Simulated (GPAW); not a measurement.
**A self-consistent single point of Cs2VHO4 (P1, 16 atoms in the cell) with GPAW**

Method: PBEsol, GPAW PAW datasets PBEsol (made by gpaw-setup) (plane waves; GPAW).

Input as run:

```python
from ase import Atoms
from ase.units import GPa
from gpaw import GPAW, PW

atoms = Atoms(['Cs', 'Cs', 'Cs', 'Cs', 'V', 'V', 'H', 'H', 'O', 'O', 'O', 'O', 'O', 'O', 'O', 'O'],
              cell=[[2.747965, -6.403620, 0.000000],
                    [2.747965, 6.403620, 0.000000],
                    [0.000000, 0.000000, 9.047510]],
              scaled_positions=[[0.597024, 0.376451, 0.950763],
                                [0.403846, 0.622752, 0.450186],
                                [0.099145, 0.953351, 0.601099],
                                [0.956770, 0.099335, 0.105185],
                                [0.694298, 0.309030, 0.371363],
                                [0.312283, 0.717332, 0.866001],
                                [0.157801, 0.818921, 0.279566],
                                [0.802369, 0.149890, 0.780648],
                                [0.374406, 0.624722, 0.041655],
                                [0.611417, 0.343265, 0.554903],
                                [0.384617, 0.054572, 0.269628],
                                [0.605994, 0.937534, 0.790641],
                                [0.932042, 0.624314, 0.291809],
                                [0.082225, 0.407159, 0.777721],
                                [0.157980, 0.814742, 0.904229],
                                [0.827784, 0.146631, 0.406582]],
              pbc=True)

calc = GPAW(mode=PW(950),
            xc='PBEsol',
            kpts={'size': (3, 3, 2), 'gamma': True},
            occupations={'name': 'methfessel-paxton', 'width': 0.01, 'order': 0},
            nbands=-4,
            convergence={'density': 1e-05, 'bands': -2},
            symmetry={'symmorphic': False, 'tolerance': 0.0005},
            maxiter=120,
            txt='-')

atoms.calc = calc

energy = atoms.get_potential_energy()
print('Energy (eV):', round(energy, 6))
forces = atoms.get_forces()
print('Forces (eV/Ang):')
print(forces.round(5))
stress = atoms.get_stress()
print('Stress (GPa, Voigt):', (stress / GPa).round(4))
```

Output (repeated stretches shortened):

```
Input parameters:
  convergence: {bands: -2,
                density: 1e-05}
  kpts: {gamma: True,
         size: (3, 3, 2)}
  maxiter: 120
  mode: {ecut: 950.0,
         name: pw}
  nbands: -4
  occupations: {name: methfessel-paxton,
                order: 0,
                width: 0.01}
  symmetry: {symmorphic: False,
             tolerance: 0.0005}
  xc: PBEsol

species:
  Cs:
    name: Caesium
    Z: 55.0
    valence: 9
    core: 46
    charge: 0.0
    file: Cs.PBEsol.gz

    # Using partial waves for Cs as LCAO basis

  V:
    name: Vanadium
    Z: 23.0
    valence: 13
    core: 10
    charge: 0.0
    file: V.PBEsol.gz

    # Using partial waves for V as LCAO basis

  H:
    name: Hydrogen
    Z: 1.0
    valence: 1
    core: 0
    charge: 0.0
    file: H.PBEsol.gz

    # Using partial waves for H as LCAO basis

  O:
    name: Oxygen
    Z: 8.0
    valence: 6
    core: 2
    charge: 0.0
    file: O.PBEsol.gz

    # Using partial waves for O as LCAO basis

Reference energy: -914741.979209  # eV

Spin-paired calculation

Convergence criteria:
 Maximum [total energy] change in last 3 cyles: 0.0005 eV / valence electron
 Maximum integral of absolute [dens]ity change: 1e-05 electrons / valence electron
 Maximum integral of absolute [eigenst]ate change: 4e-08 eV^2 / valence electron
 Maximum number of scf [iter]ations: 120

Symmetries present (total): 1
Symmetries with fractional translations: 0
18 k-points: 3 x 3 x 2 Monkhorst-Pack grid + [0.000000,0.000000,1/4]
10 k-points in the irreducible part of the Brillouin zone
       k-points in crystal coordinates                weights
   0:     0.00000000    0.00000000    0.00000000          1/18
   1:     0.00000000    0.00000000    0.50000000          1/18
   2:     0.00000000    0.33333333    0.00000000          2/18
   3:     0.00000000    0.33333333    0.50000000          2/18
   4:     0.33333333   -0.33333333    0.00000000          2/18
   5:     0.33333333   -0.33333333    0.50000000          2/18
   6:     0.33333333    0.00000000    0.00000000          2/18
   7:     0.33333333    0.00000000    0.50000000          2/18
   8:     0.33333333    0.33333333    0.00000000          2/18
   9:     0.33333333    0.33333333    0.50000000          2/18

Wave functions: Plane wave expansion
  Cutoff energy: 950.000 eV
  Number of coefficients (min, max): 21158, 21205
  Pulay-stress correction: 0.000000 eV/Ang^3 (de/decut=0.000000)

Occupation numbers: Methfessel-Paxton:
  width: 0.0100  # eV
  order: 0

Eigensolver

Densities:
  Coarse grid: 50*50*70 grid
  Fine grid: 100*100*140 grid
  Total Charge: 0.000000

Density mixing:
  Method: separate
  Backend: pulay
  Linear mixing parameter: 0.05
  old densities: 5
  Damping of long wavelength oscillations: 50

Hamiltonian:
  XC and Coulomb potentials evaluated on a 100*100*140 grid
  External potential:
    NoExternalPotential

XC parameters: PBEsol with 2 nearest neighbor stencil

Number of atoms: 16
Number of atomic orbitals: 80
Number of bands in calculation: 60
Number of valence electrons: 112
Bands to converge: 58

Density initialized from atomic densities
  60 bands from LCAO basis set

Atomic positions and initial magnetic moments

Positions:
   0 Cs     2.675075   -1.412466    8.602038    ( 0.0000,  0.0000,  0.0000)
   1 Cs     2.821055    1.401791    4.073062    ( 0.0000,  0.0000,  0.0000)
   2 Cs     2.892222    5.470011    5.438449    ( 0.0000,  0.0000,  0.0000)
   3 Cs     2.902140   -5.490688    0.951662    ( 0.0000,  0.0000,  0.0000)
   4 V      2.757110   -2.467110    3.359910    ( 0.0000,  0.0000,  0.0000)
   5 V      2.829346    2.593780    7.835153    ( 0.0000,  0.0000,  0.0000)
   6 H      2.683998    4.233561    2.529376    ( 0.0000,  0.0000,  0.0000)
   7 H      2.616774   -4.178228    7.062921    ( 0.0000,  0.0000,  0.0000)
   8 O      2.745569    1.602929    0.376874    ( 0.0000,  0.0000,  0.0000)
   9 O      2.623433   -1.717144    5.020490    ( 0.0000,  0.0000,  0.0000)
  10 O      1.206876   -2.113483    2.439462    ( 0.0000,  0.0000,  0.0000)
  11 O      4.241561    2.123056    7.153332    ( 0.0000,  0.0000,  0.0000)
  12 O      4.276812   -1.970573    2.640145    ( 0.0000,  0.0000,  0.0000)
  13 O      1.344810    2.080754    7.036439    ( 0.0000,  0.0000,  0.0000)
  14 O      2.673006    4.205654    8.181021    ( 0.0000,  0.0000,  0.0000)
  15 O      2.677658   -4.361845    3.678555    ( 0.0000,  0.0000,  0.0000)

Unit cell:
           periodic     x           y           z      points  spacing
  1. axis:    yes    2.747965   -6.403620    0.000000    50     0.1010
  2. axis:    yes    2.747965    6.403620    0.000000    50     0.1010
  3. axis:    yes    0.000000    0.000000    9.047510    70     0.1293

  Lengths:   6.968333   6.968333   9.047510
  Angles:   90.000000  90.000000 133.549064

Effective grid spacing dv^(1/3) = 0.1221

     iter     time        total  log10-change:
                         energy   eigst   dens
iter:   1 --:--:--  -114.970713   +0.44
iter:   2 --:--:--  -110.032443   -0.58  -0.98
iter:   3 --:--:--  -103.348227   +0.25  -1.05
iter:   4 --:--:--  -103.037338   -0.67  -1.31
iter:   5 --:--:--  -103.029209   -1.12  -1.34
iter:   6 --:--:--  -102.574791   -0.68  -1.35
iter:   7 --:--:--  -102.091605   -0.92  -1.56
iter:   8 --:--:--  -101.913127   -0.96  -1.64
iter:   9 --:--:--  -101.830912   -1.72  -1.89
iter:  10 --:--:--  -101.758650   -2.69  -2.03
iter:  11 --:--:--  -101.745659   -1.84  -2.17
iter:  12 --:--:--  -101.737186c  -2.73  -2.40
iter:  13 --:--:--  -101.734679c  -3.42  -2.46
iter:  14 --:--:--  -101.733471c  -3.16  -2.50
iter:  15 --:--:--  -101.734658c  -3.51  -2.61
iter:  16 --:--:--  -101.734301c  -3.83  -2.70
iter:  17 --:--:--  -101.731336c  -3.72  -2.80
   [... 11 lines left out ...]
iter:  29 --:--:--  -101.730884c  -5.56  -4.33
iter:  30 --:--:--  -101.730884c  -5.70  -4.52
iter:  31 --:--:--  -101.730884c  -5.86  -4.76
iter:  32 --:--:--  -101.730884c  -6.10  -4.87
iter:  33 --:--:--  -101.730884c  -6.13  -4.91
iter:  34 --:--:--  -101.730884c  -6.33  -5.10c
iter:  35 --:--:--  -101.730884c  -6.32  -5.17c
iter:  36 --:--:--  -101.730884c  -6.45  -5.27c
iter:  37 --:--:--  -101.730884c  -6.49  -5.33c
iter:  38 --:--:--  -101.730884c  -6.62  -5.36c
iter:  39 --:--:--  -101.730884c  -6.80  -5.68c
iter:  40 --:--:--  -101.730884c  -6.96  -5.75c
iter:  41 --:--:--  -101.730884c  -6.98  -5.78c
iter:  42 --:--:--  -101.730884c  -7.20  -5.81c
iter:  43 --:--:--  -101.730884c  -7.11  -5.83c
iter:  44 --:--:--  -101.730884c  -7.27  -5.93c
iter:  45 --:--:--  -101.730884c  -7.44c -6.06c

Converged after 45 iterations.

Dipole moment: (-0.470569, -1.780457, 9.456407) |e|*Ang

Energy contributions relative to reference atoms: (reference = -914741.979209)

Kinetic:        +54.860760
Potential:      -71.806513
External:        +0.000000
XC:             -86.577006
Entropy (-ST):   +0.000000
Local:           +1.791876
SIC:             +0.000000
--------------------------
Free energy:   -101.730884
Extrapolated:  -101.730884

Showing only first 2 kpts
 Kpt  Band  Eigenvalues  Occupancy
  0    54      2.80529    2.00000
  0    55      3.07157    2.00000
  0    56      5.01656    0.00000
  0    57      5.41520    0.00000

  1    54      2.80575    2.00000
  1    55      3.07076    2.00000
  1    56      5.01800    0.00000
  1    57      5.41698    0.00000

Fermi level: 4.30818

Gap: 1.940 eV
Transition (v -> c):
  (s=0, k=4, n=55, [0.33, -0.33, 0.00]) -> (s=0, k=0, n=56, [0.00, 0.00, 0.00])
Direct/indirect transitions are different
Direct gap: 1.945 eV
Transition at: (s=0, k=0, n=55, [0.00, 0.00, 0.00])
Energy (eV): -101.730884

Forces in eV/Ang:
  0 Cs    0.27724    0.08360    0.05133
  1 Cs   -0.29796    0.03434    0.02990
  2 Cs   -0.73345    0.39129    0.10124
  3 Cs   -0.37231   -0.08476   -0.05143
  4 V    -2.13206   -2.73784    3.30087
  5 V    -5.44979   -2.37548    5.09053
  6 H     0.28618    0.37411   -0.09003
  7 H    -0.34021   -0.33117   -0.08504
  8 O     0.53164    1.70176   -2.53785
  9 O     0.82428   -1.24190   -3.59698
 10 O     1.96661   -0.15097    1.15599
 11 O     4.72173   -0.63956   -2.22418
 12 O    -0.70342   -0.31876    0.10762
 13 O     0.21767    0.26698   -0.10060
 14 O     0.43808    0.71122   -0.15766
 15 O     0.76587    4.31711   -0.99366

Stress tensor:
     0.009867     0.006709     0.010372
     0.006709     0.033324    -0.010694
     0.010372    -0.010694     0.032679
Stress (GPa, Voigt): [ 1.5809  5.3391  5.2357 -1.7133  1.6618  1.0749]
```

The run converged in 45 iterations. GPAW prints stress with tension positive.

At such cutoffs GPAW's stress carries a finite-basis (Pulay) error, which enters relaxed cells too; its log prints stress with tension positive.

The starting cell comes from a database of computed structures (which also holds hypothetical and non-ambient phases and stackings), without a prior relaxation at this level. Its atoms were displaced at random from the sites of space group no. 36. Forces in this geometry exceed 1 eV/Å.

Cost on one core of a shared machine: roughly 20 min.
